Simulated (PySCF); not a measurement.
Gas-phase reaction: 3 AlCl2NH2 = 2 AlCl3.NH3 + Al + N

Computed with PySCF (xtb for GFN2) and rigid-rotor harmonic-oscillator thermochemistry at 1 bar. † marks an energy on the PBE0/def2-TZVP geometry and frequencies; other levels use their own. 6-31G* has spherical d functions here. Open shells (unrestricted): Al (multiplicity 2), N (multiplicity 4); the rest are closed-shell singlets. GFN2 has no spin-polarisation term. Spin-orbit splitting is ignored; it lowers the true energy and changes the entropy of Al. Adducts (AlCl3.NH3) have no counterpoise correction, and HF, PBE, BLYP, B3LYP and PBE0 lack dispersion. AlCl2NH2: computed as isolated molecules; such fragments, hydroxides, amides, oligomers or adducts are transient or little studied in the gas.

GFN2-xTB gives ΔH°(298 K) = 1359 kJ.

Question: What do PBE0/def2-QZVP†, BLYP/def2-TZVP†, HF/6-31G* give?

Answer: PBE0/def2-QZVP†: 704 kJ; BLYP/def2-TZVP†: 736 kJ; HF/6-31G*: 329 kJ. For scale, ΔH°(298 K) is 1359 kJ at this level, 705 kJ at ωB97M-V/def2-TZVP†, and runs from 329 to 1359 kJ over the 19 levels computed († marks an energy on the PBE0/def2-TZVP geometry).
